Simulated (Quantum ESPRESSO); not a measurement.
```xyz
10
Lattice="0.0000 4.5839 4.5839 4.5839 0.0000 4.5839 4.5839 4.5839 0.0000" Properties=species:S:1:pos:R:3 pbc="T T T"
K      2.2919     2.2919     2.2919
K      6.8758     6.8758     6.8758
K      4.5839     4.5839     4.5839
As     0.0000     0.0000     0.0000
F      4.5839     4.5839     2.0658
F      4.5839     4.5839     7.1020
F      2.0658     4.5839     4.5839
F      7.1020     4.5839     4.5839
F      4.5839     2.0658     4.5839
F      4.5839     7.1020     4.5839
```
Geometry: a computed entry of the Materials Project; it was not checked against measured cells. It is K3AsF6 in Fm-3m; whether this form has been observed was not checked. Stability against distortions was not tested.

A lattice sum over point charges, one formal value an element (K +1, As +3, F -1), with no Sternheimer factor, costs far less than a self-consistent run. Taken along the main axis of each site's self-consistent tensor, it gives:

```csv
site,"V along that axis, point charges (a.u.)"
"F (atoms 5, 6, 7, 8, 9, 10)",0.086
```

**Question.** How do the values of the PAW reconstruction of the field gradient on a scalar-relativistic PBE ground state (a modified build of Quantum ESPRESSO, JTH datasets) compare?

**Answer.** 
```json
[
 {"site": "F", "Vzz, PAW (a.u.)": "0.667", "PAW over point charges": "7.7"}
]
```
  Cores are frozen. Against all-electron runs on small test molecules, this scheme's |Vzz| missed by −6 to +4 % (−29 % in KF) on F.
